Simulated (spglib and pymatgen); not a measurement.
Space group P2₁/c (No. 14); a = 5.2452 Å, b = 8.6906 Å, c = 10.4051 Å, α = γ = 90.00°, β = 119.91°

| atom | site | symmetry | x | y | z |
|---|---|---|---|---|---|
| Rb | 4e | 1 | 0.0031 | 0.0056 | 0.2707 |
| Li | 4e | 1 | 0.3327 | 0.8204 | 0.0906 |
| S | 4e | 1 | 0.3299 | 0.2058 | 0.0760 |
| O | 4e | 1 | 0.3685 | 0.2518 | 0.4494 |
| O | 4e | 1 | 0.5715 | 0.2724 | 0.2124 |
| O | 4e | 1 | 0.3340 | 0.0377 | 0.0903 |
| O | 4e | 1 | 0.0449 | 0.2659 | 0.0501 |

Problem. Expand the sites to the full conventional cell.

Solution. 28 atoms, in fractional coordinates:

```tsv
atom	x	y	z
Rb	0.0031	0.0056	0.2707
Rb	0.0031	0.4944	0.7707
Rb	0.9969	0.5056	0.2293
Rb	0.9969	0.9944	0.7293
Li	0.3327	0.6796	0.5906
Li	0.3327	0.8204	0.0906
Li	0.6673	0.1796	0.9094
Li	0.6673	0.3204	0.4094
S	0.3299	0.2058	0.0760
S	0.3299	0.2942	0.5760
S	0.6701	0.7058	0.4240
S	0.6701	0.7942	0.9240
O	0.3685	0.2482	0.9494
O	0.3685	0.2518	0.4494
O	0.6315	0.7482	0.5506
O	0.6315	0.7518	0.0506
O	0.4285	0.7276	0.7876
O	0.4285	0.7724	0.2876
O	0.5715	0.2276	0.7124
O	0.5715	0.2724	0.2124
O	0.3340	0.0377	0.0903
O	0.3340	0.4623	0.5903
O	0.6660	0.5377	0.4097
O	0.6660	0.9623	0.9097
O	0.0449	0.2341	0.5501
O	0.0449	0.2659	0.0501
O	0.9551	0.7341	0.9499
O	0.9551	0.7659	0.4499
```

Structure: Materials Project mp-6211, relaxed with DFT. Worked out with spglib and pymatgen to 0.01 Å.
